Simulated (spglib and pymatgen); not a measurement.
Space group F-43m (No. 216); a = 6.860 Å, b = 6.860 Å, c = 6.860 Å, α = 90.00°, β = 90.00°, γ = 90.00°

```
atom  site  symmetry       x       y       z
----  ----  --------  ------  ------  ------
Tm      4c      -43m  0.2500  0.2500  0.2500
Ni     16e       .3m  0.8742  0.8742  0.8742
Au      4b      -43m  0.5000  0.5000  0.5000
```

Problem. List the spots of the zero-order Laue zone for the beam along [010].

Solution. one of each Friedel pair, out to 0.92 1/Å (kinematic intensities, thin crystal, no double diffraction; above 0.5 % of the strongest):

```
hkl     g (1/Å)  d (Å)  I (%)
------  -------  -----  -----
202       0.412  2.425     82
2 0 -2    0.412  2.425     82
404       0.825  1.213    100
4 0 -4    0.825  1.213    100
602       0.922  1.085     20
6 0 -2    0.922  1.085     20
206       0.922  1.085     20
2 0 -6    0.922  1.085     20
```

Coordinates from mp-1077547 of the Materials Project (computed, not measured). By spglib and pymatgen, symprec 0.01 Å.
